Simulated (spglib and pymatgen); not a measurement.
**Ti$_{6}$Al$_{16}$Pd$_{7}$ structure problem**

An unreduced description of a crystal follows.

```yaml
crystal:
  lattice:
    - [6.10580, -6.10580, 0.00000]
    - [0.00000, -6.10580, 6.10580]
    - [-6.10580, -6.10580, 0.00000]
  atoms:
    - { symbol: Al, position: [0.12816, 0.53957, 0.88181] }
    - { symbol: Al, position: [0.66749, 0.97903, 0.98168] }
    - { symbol: Al, position: [0.12816, 0.05769, 0.36369] }
    - { symbol: Al, position: [0.36910, 0.05769, 0.12275] }
    - { symbol: Al, position: [0.66749, 0.97903, 0.34248] }
    - { symbol: Al, position: [0.88722, 0.05769, 0.12275] }
    - { symbol: Al, position: [0.98709, 0.97903, 0.66208] }
    - { symbol: Al, position: [0.66749, 0.61823, 0.34248] }
    - { symbol: Al, position: [0.34789, 0.61823, 0.66208] }
    - { symbol: Al, position: [0.02829, 0.61823, 0.34248] }
    - { symbol: Al, position: [0.88722, 0.53957, 0.12275] }
    - { symbol: Al, position: [0.88722, 0.53957, 0.64087] }
    - { symbol: Al, position: [0.64628, 0.53957, 0.88181] }
    - { symbol: Al, position: [0.34789, 0.61823, 0.02288] }
    - { symbol: Al, position: [0.12816, 0.05769, 0.88181] }
    - { symbol: Al, position: [0.34789, 0.97903, 0.66208] }
    - { symbol: Pd, position: [0.50769, 0.79863, 0.50228] }
    - { symbol: Pd, position: [0.00769, 0.79863, 0.50228] }
    - { symbol: Pd, position: [0.50769, 0.29863, 0.00228] }
    - { symbol: Pd, position: [0.50769, 0.79863, 0.00228] }
    - { symbol: Pd, position: [0.00769, 0.79863, 0.00228] }
    - { symbol: Pd, position: [0.00769, 0.29863, 0.00228] }
    - { symbol: Pd, position: [0.00769, 0.29863, 0.50228] }
    - { symbol: Ti, position: [0.68000, 0.95401, 0.67459] }
    - { symbol: Ti, position: [0.33538, 0.64325, 0.32997] }
    - { symbol: Ti, position: [0.68000, 0.29863, 0.67459] }
    - { symbol: Ti, position: [0.33538, 0.29863, 0.32997] }
    - { symbol: Ti, position: [0.33538, 0.29863, 0.67459] }
    - { symbol: Ti, position: [0.68000, 0.29863, 0.32997] }
```

Reduce this cell to its standard setting and name the space group.

Cubic, point group m-3m, Pearson symbol cF116; the primitive cell holds 29 atoms. Sites, in one of the equivalent choices of origin:

Space group Fm-3m (No. 225); a = 12.2116 Å, b = 12.2116 Å, c = 12.2116 Å, α = 90.00°, β = 90.00°, γ = 90.00°

```
atom  site  symmetry       x       y       z
----  ----  --------  ------  ------  ------
Ti     24e      4m.m  0.0000  0.0000  0.3277
Al     32f       .3m  0.1205  0.1205  0.1205
Al     32f       .3m  0.3402  0.3402  0.3402
Pd      4a      m-3m  0.0000  0.0000  0.0000
Pd     24d      m.mm  0.0000  0.2500  0.2500
```

Coordinates from mp-1194178 of the Materials Project (computed, not measured). (spglib and pymatgen; tolerance 0.01 Å.)
